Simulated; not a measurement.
# Changing one interface of NiSi2/ZnS/NiSi2, part 2 of 6

What does a monolayer at the interface do to tunnelling in NiSi2/ZnS/NiSi2? Both electrodes are NiSi2 fluorite(111) turned by 180 degrees (type B); the barrier is ZnS wurtzite(0001) (whole bilayers). In the first transport cell, after relaxation, the nearest pair of electrode and barrier is Si–S at 2.34 Å, along the normal, at the lower face and Si–Zn at 2.47 Å, along the normal, at the upper one. Added layers are forced onto the same net, whatever their own spacing. All share a net of side 3.85 Å, which strains the lower electrode by +0.3 % and the barrier by +0.0 %, against typed lattice constants near PBE's. The first steps treat the bulk electrodes alone.

PBE DFT, plane waves, PAW files (the session's first sound run).

So far: The structure; The strained electrode.

## 3. Relaxation, 12 atoms

System of this step: NiSi2/ZnS/NiSi2. The cell holds 12 atoms: 6 Si, 2 Ni, 2 S and 2 Zn. Its edges and angles: a = 3.850 Å, b = 3.850 Å, c = 30.779 Å, α = 90.0°, β = 90.0°, γ = 120.0°. Vacuum lies along c.

The starting distances are typed guesses, too rough for a quantity that is exponential in distance. A short slab in vacuum serves: only the barrier and the layers next to it are taken over, and later cells can add or drop layers in the barrier's middle. The dipole correction removes the field that unlike faces would set up across the vacuum.

input.yaml

```yaml
crystal:
  lattice:
    - [3.85, 0.0, 0.0]
    - [-1.925, 3.3341978046, 0.0]
    - [0.0, 0.0, 30.7792540986]
  atoms:
    - { symbol: Si, position: [0.66666667, 0.33333333, 0.2599153304] }
    - { symbol: Si, position: [0.0, 0.0, 0.3107460302] }
    - { symbol: Ni, position: [0.66666667, 0.33333333, 0.3361613801] }
    - { symbol: Si, position: [0.33333333, 0.66666667, 0.36157673] }
    - { symbol: S, position: [0.33333333, 0.66666667, 0.4333783401] }
    - { symbol: Zn, position: [0.66666667, 0.33333333, 0.4585943507] }
    - { symbol: S, position: [0.66666667, 0.33333333, 0.5358824485] }
    - { symbol: Zn, position: [0.33333333, 0.66666667, 0.5610984592] }
    - { symbol: Si, position: [0.33333333, 0.66666667, 0.63842327] }
    - { symbol: Ni, position: [0.0, 0.0, 0.6638386199] }
    - { symbol: Si, position: [0.66666667, 0.33333333, 0.6892539698] }
    - { symbol: Si, position: [0.0, 0.0, 0.7400846696] }
kpoints:
  mp_grid: { grid: [8, 8, 1] }
scf:
  occupations: { method: fermi_dirac, width: 0.1 }
  max_iter: 150
hamiltonian:
  xc: pbe
efield:
  axis: 3
  dipole_correction: true
relax:
  f_tol: 0.04
  max_steps: 60
output:
  forces: true
```

Command:

```
$ dft run input.yaml --threads 8 --pin off --max-ram 24576MiB --backend cpu --events-out ev --progress --plain --runs-dir out
```

Numbers of over 12 decimals in the logs are rounded to 6 here.

What it wrote:

```text
[...]
Crystal: 12 atoms, lattice volume = 395.103 Å³
Basis set: ecut = 420 eV, 7759 PW (Γ), exchange–correlation on 54×54×432 points (8 copies of the dense FFT grid, shifted against one another)
Bands: 60, of which v1, the nominal top of the filled ones, is band 48 counted from 1 (47 counted from 0)
Symmetry: 6 space group operations
[...]
k-points: 10 of 64 (time reversal used)
[...]
SCF iter   1: F=—  HF=-23937.670034 eV  |F-HF|=—  |Δ(HF+E_count)|=         —  Δρ=5.14e-3  dr2=2.70e0  ethr=1.77e-3  p=0.043 e·Å  D=1.96e-2 V/Å  ΔV_dip=-0.60 eV  dr2_dipole=2.10e0  V_vac-E_F(+/−)=4.56/5.17 eV  ⟨swp⟩=9.4  Hψ=3105  notcnv=0  defer=5
efield: sawtooth ramp at fractional position 0.9500 (placed from the atoms, in the widest stretch of the axis that holds none; the zero of the levels goes with the place), width 0.1000; the density the first Hamiltonian is built on has a dipole p = 0.043 e·Å; the dipole correction subtracts the counter field D = 1.96e-2 V/Å, which shifts the + side's vacuum level by -0.60 eV against the − side's; the planar-averaged density in the ramp window peaks in size at 3.4e-5 e/Å³
[...]
SCF iter   2: F=—  HF=-23937.630303 eV  |F-HF|=—  |Δ(HF+E_count)|=   3.97e-2  Δρ=5.55e-3  dr2=1.28e-1  ethr=1.77e-3  p=0.033 e·Å  D=1.53e-2 V/Å  ΔV_dip=-0.47 eV  dr2_dipole=9.70e-3  V_vac-E_F(+/−)=4.86/5.33 eV  ⟨swp⟩=2.5  Hψ=796  notcnv=0  defer=12
[...]
SCF iter   7: F=-23937.620294 eV  HF=-23937.620307 eV  |F-HF|=1.33e-5  |Δ(HF+E_count)|=   1.26e-5  Δρ=8.07e-5  dr2=1.92e-5  ethr=4.17e-8  p=0.026 e·Å  D=1.18e-2 V/Å  ΔV_dip=-0.36 eV  dr2_dipole=4.28e-9  V_vac-E_F(+/−)=4.94/5.31 eV  ⟨swp⟩=3.7  Hψ=2598  notcnv=0
SCF 1 converged in 7 iterations: F = -23937.620294 eV  dr2 = 1.92e-5
[...]
relax step   1: F+E_penalty+E_count = -23937.62029377 eV  Δ(F+E_penalty+E_count) = +0.000e0 eV  max|allowed force component| = 7.304e-1 eV/Å  Δτ_max = 0.0000 Å  (7 SCF iters, dr2 threshold 4.00e-5 eV, accepted)
[...]
SCF iter   1: F=—  HF=-23937.762288 eV  |F-HF|=—  |Δ(HF+E_count)|=         —  Δρ=6.05e-3  dr2=3.89e-1  ethr=3.97e-4  p=0.026 e·Å  D=1.18e-2 V/Å  ΔV_dip=-0.36 eV  dr2_dipole=4.62e-2  V_vac-E_F(+/−)=4.93/5.29 eV  ⟨swp⟩=1.5  Hψ=2316  notcnv=0  defer=11
efield: sawtooth ramp at fractional position 0.9500 (handed on by an earlier solve), width 0.1000; the density the first Hamiltonian is built on has a dipole p = 0.026 e·Å; the dipole correction subtracts the counter field D = 1.18e-2 V/Å, which shifts the + side's vacuum level by -0.36 eV against the − side's; the planar-averaged density in the ramp window peaks in size at 5.6e-6 e/Å³
[...]
SCF iter   2: F=—  HF=-23937.746070 eV  |F-HF|=—  |Δ(HF+E_count)|=   1.62e-2  Δρ=3.86e-3  dr2=7.74e-2  ethr=3.97e-4  p=0.026 e·Å  D=1.21e-2 V/Å  ΔV_dip=-0.37 eV  dr2_dipole=2.57e-3  V_vac-E_F(+/−)=4.88/5.25 eV  ⟨swp⟩=2.4  Hψ=990  notcnv=0  defer=11
[...]
SCF iter   8: F=-23937.730174 eV  HF=-23937.730204 eV  |F-HF|=3.04e-5  |Δ(HF+E_count)|=   4.11e-6  Δρ=7.07e-5  dr2=3.13e-5  ethr=3.47e-8  p=0.027 e·Å  D=1.22e-2 V/Å  ΔV_dip=-0.37 eV  dr2_dipole=1.19e-5  V_vac-E_F(+/−)=4.94/5.32 eV  ⟨swp⟩=3.6  Hψ=2423  notcnv=0
SCF 2 converged in 8 iterations: F = -23937.730174 eV  dr2 = 3.13e-5
relax step   2: F+E_penalty+E_count = -23937.73017395 eV  Δ(F+E_penalty+E_count) = -1.099e-1 eV  max|allowed force component| = 3.338e-1 eV/Å  Δτ_max = 0.1161 Å  (8 SCF iters, dr2 threshold 3.33e-5 eV, accepted)
SCF iter   1: F=—  HF=-23937.794238 eV  |F-HF|=—  |Δ(HF+E_count)|=         —  Δρ=3.71e-3  dr2=4.60e-1  ethr=1.93e-3  p=0.027 e·Å  D=1.22e-2 V/Å  ΔV_dip=-0.37 eV  dr2_dipole=2.07e-1  V_vac-E_F(+/−)=4.93/5.30 eV  ⟨swp⟩=4.1  Hψ=1581  notcnv=0  defer=7
[...]
SCF iter   8: F=-23937.772660 eV  HF=-23937.772664 eV  |F-HF|=4.35e-6  |Δ(HF+E_count)|=   5.80e-7  Δρ=2.88e-5  dr2=5.99e-6  ethr=7.25e-9  p=0.030 e·Å  D=1.38e-2 V/Å  ΔV_dip=-0.42 eV  dr2_dipole=1.67e-6  V_vac-E_F(+/−)=4.92/5.34 eV  ⟨swp⟩=3.5  Hψ=2510  notcnv=0
SCF 3 converged in 8 iterations: F = -23937.772660 eV  dr2 = 5.99e-6
relax step   3: F+E_penalty+E_count = -23937.77265950 eV  Δ(F+E_penalty+E_count) = -4.249e-2 eV  max|allowed force component| = 1.444e-1 eV/Å  Δτ_max = 0.1054 Å  (8 SCF iters, dr2 threshold 6.96e-6 eV, accepted)
[...]
relax step   4: F+E_penalty+E_count = -23937.77412657 eV  Δ(F+E_penalty+E_count) = -1.467e-3 eV  max|allowed force component| = 1.642e-1 eV/Å  Δτ_max = 0.0822 Å  (8 SCF iters, dr2 threshold 3.90e-6 eV, accepted)
[...]
relax step   5: F+E_penalty+E_count = -23937.78104858 eV  Δ(F+E_penalty+E_count) = -6.922e-3 eV  max|allowed force component| = 4.029e-2 eV/Å  Δτ_max = 0.0420 Å  (7 SCF iters, dr2 threshold 5.04e-6 eV, accepted)
SCF iter   1: F=—  HF=-23937.781424 eV  |F-HF|=—  |Δ(HF+E_count)|=         —  Δρ=4.68e-4  dr2=4.05e-3  ethr=2.92e-5  p=0.033 e·Å  D=1.53e-2 V/Å  ΔV_dip=-0.47 eV  dr2_dipole=3.28e-3  V_vac-E_F(+/−)=4.87/5.34 eV  ⟨swp⟩=2.0  Hψ=1254  notcnv=0  defer=12
[...]
SCF iter   8: F=-23937.781418 eV  HF=-23937.781418 eV  |F-HF|=1.94e-8  |Δ(HF+E_count)|=   4.91e-8  Δρ=3.78e-6  dr2=6.81e-8  ethr=1.04e-10  p=0.032 e·Å  D=1.49e-2 V/Å  ΔV_dip=-0.46 eV  dr2_dipole=3.70e-9  V_vac-E_F(+/−)=4.88/5.34 eV  ⟨swp⟩=5.0  Hψ=2331  notcnv=0
SCF 6 converged in 8 iterations: F = -23937.781418 eV  dr2 = 6.81e-8
relax step   6: F+E_penalty+E_count = -23937.78141839 eV  Δ(F+E_penalty+E_count) = -3.698e-4 eV  max|allowed force component| = 1.018e-2 eV/Å  Δτ_max = 0.0122 Å  (8 SCF iters, accepted)
SCF converged after 8 iterations
Free energy (F): -23937.781418 eV
[...]
Internal energy: -23937.617875 eV  (E = F + TS)
E sigma→0 (E₀):  -23937.699646 eV
Entropy (-TS):   -0.163544 eV (-13.629 meV/atom)
Fermi energy:    2.100443 eV
Dipole field:    D = 0.014919 V/Å  (p = 0.032575 e·Å, saw-weighted, corrected)
Work function:   Φ+ = 4.8772 eV   Φ− = 5.3364 eV
Levels:          The Fermi level and band energies are counted from a zero that moves with the ramp; work functions are not
[...]
--- Forces (eV/Å), atoms counted from 1 ---
  atom   1  Si    -0.00000000     0.00000000    -0.00108486
  atom   2  Si    -0.00000000     0.00000000    -0.00072809
  atom   3  Ni     0.00000000     0.00000000    -0.00068498
  atom   4  Si     0.00000000     0.00000000     0.00169865
  atom   5  S      0.00000000     0.00000000    -0.00230201
  atom   6  Zn    -0.00000000     0.00000000    -0.00244744
  atom   7  S      0.00000000     0.00000000    -0.00114987
  atom   8  Zn     0.00000000     0.00000000     0.00518407
  atom   9  Si     0.00000000    -0.00000000     0.00529522
  atom  10  Ni     0.00000000     0.00000000     0.00370143
  atom  11  Si     0.00000000     0.00000000     0.00276433
  atom  12  Si     0.00000000     0.00000000    -0.01016929
  max |Σ_I F_I| component: 7.72e-5 eV/Å
--- Relaxed structure (6 steps of the walk, 6 accepted, 0 SCFs on fresh bases) ---
  F+E_penalty+E_count = -23937.78141839 eV   max|allowed force component| = 1.018e-2 eV/Å
  atoms:
    - { symbol: Si, position: [0.666667, 0.333333, 0.255888] }
    - { symbol: Si, position: [-2.852656383291847e-17, 6.167905738316459e-18, 0.301432] }
    - { symbol: Ni, position: [0.666667, 0.333333, 0.331295] }
    - { symbol: Si, position: [0.333333, 0.666667, 0.358473] }
    - { symbol: S, position: [0.333333, 0.666667, 0.434398] }
    - { symbol: Zn, position: [0.666667, 0.333333, 0.460648] }
    - { symbol: S, position: [0.666667, 0.333333, 0.536573] }
    - { symbol: Zn, position: [0.333333, 0.666667, 0.563332] }
    - { symbol: Si, position: [0.333333, 0.666667, 0.643606] }
    - { symbol: Ni, position: [-2.852656383291847e-17, 6.167905738316458e-18, 0.666677] }
    - { symbol: Si, position: [0.666667, 0.333333, 0.695624] }
    - { symbol: Si, position: [-2.852656383291847e-17, 6.16790573831646e-18, 0.741008] }
```

Elapsed: 16 s, on 8 threads of Arm Neoverse V2, shared host; peak memory 1.2 GiB; 1.9 min of CPU time.

Relaxation path:

```tsv
step	energy less that of the first step (eV)	largest force component (eV/Å)
1	0.0000	0.7304
2	-0.1099	0.3338
3	-0.1524	0.1444
4	-0.1538	0.1642
5	-0.1608	0.0403
6	-0.1611	0.0102
```

The run keeps the 6 symmetry operations that it works with, so distortions that break them were not tested.

The atoms that moved most (Å):

```tsv
atom	dx	dy	dz	length
Si2	0.000	0.000	-0.287	0.287
Si11	0.000	0.000	0.196	0.196
Si9	0.000	0.000	0.160	0.160
Ni3	0.000	0.000	-0.150	0.150
Si1	0.000	0.000	-0.124	0.124
Si4	0.000	0.000	-0.096	0.096
Ni10	0.000	0.000	0.087	0.087
Zn8	0.000	0.000	0.069	0.069
```

This step gave:

```yaml
free_energy: -23937.7814 eV
fermi_energy: 2.100 eV
work_function_upper_face: 4.877 eV
work_function_lower_face: 5.336 eV
dipole_moment: 0.03257 e·Å
dipole_field: 0.01492 V/Å
```

The largest force component on a free atom ends at 0.010 eV/Å. The work functions of the outer faces are 5.34 and 4.88 eV.

(Part 2 of 6 ends here.)

[Logs are printed without paths, hosts, clocks, repeated set-up lines and the standing remarks that a program may print on its own settings, such as how far it seeks lower states.]

[Hosts, paths, dates, database ids (printed as entryN), source tags and the programs' standing remarks are cut or masked in the printed files.]
